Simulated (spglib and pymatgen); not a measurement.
This cell was written in a non-standard basis with a shifted origin.

```yaml
crystal:
  lattice:
    - [0.48200, 4.52906, 6.21204]
    - [8.85746, -0.55676, -9.83282]
    - [-12.76961, 1.26631, 0.06757]
  atoms:
    - { symbol: Br, position: [0.96285, 0.82910, 0.83692] }
    - { symbol: Br, position: [0.55118, 0.67356, 0.02121] }
    - { symbol: Br, position: [0.49304, 0.48332, 0.31551] }
    - { symbol: Br, position: [0.58988, 0.96645, 0.99081] }
    - { symbol: Br, position: [0.08137, 0.32778, 0.49980] }
    - { symbol: Br, position: [0.45434, 0.19043, 0.34591] }
    - { symbol: Br, position: [0.73036, 0.96645, 0.49081] }
    - { symbol: Br, position: [0.18328, 0.67356, 0.52121] }
    - { symbol: Br, position: [0.31386, 0.19043, 0.84591] }
    - { symbol: Br, position: [0.08269, 0.82910, 0.33692] }
    - { symbol: Br, position: [0.86094, 0.48332, 0.81551] }
    - { symbol: Br, position: [0.96153, 0.32778, 0.99980] }
    - { symbol: Gd, position: [0.52211, 0.57844, 0.16836] }
    - { symbol: Gd, position: [0.02211, 0.57844, 0.66836] }
    - { symbol: Na, position: [0.64302, 0.28433, 0.13780] }
    - { symbol: Na, position: [0.31298, 0.28433, 0.63780] }
    - { symbol: Na, position: [0.73124, 0.87255, 0.69892] }
    - { symbol: Na, position: [0.02211, 0.07844, 0.16836] }
    - { symbol: Na, position: [0.40120, 0.87255, 0.19892] }
    - { symbol: Na, position: [0.52211, 0.07844, 0.66836] }
```

Problem. Find the space group, the conventional cell and the occupied Wyckoff positions.

Solution. Monoclinic, point group 2/m, Pearson symbol mP20; the primitive cell holds 20 atoms. Sites, in one of the equivalent choices of origin:

Space group P2₁/c (No. 14); a = 7.1996 Å, b = 7.7029 Å, c = 12.8324 Å, α = γ = 90.00°, β = 122.91°

```tsv
atom	site	symmetry	x	y	z
Na	4e	1	0.2941	0.0850	0.2635
Na	2b	-1	0.5000	0.5000	0.5000
Gd	2c	-1	0.0000	0.0000	0.5000
Br	4e	1	0.3880	0.3202	0.0656
Br	4e	1	0.0951	0.4339	0.2423
Br	4e	1	0.2507	0.8099	0.0821
```

The structure is the DFT-relaxed one (GGA, GGA+U or r2SCAN) of Materials Project entry mp-619747. Analysis: spglib and pymatgen, 0.01 Å.
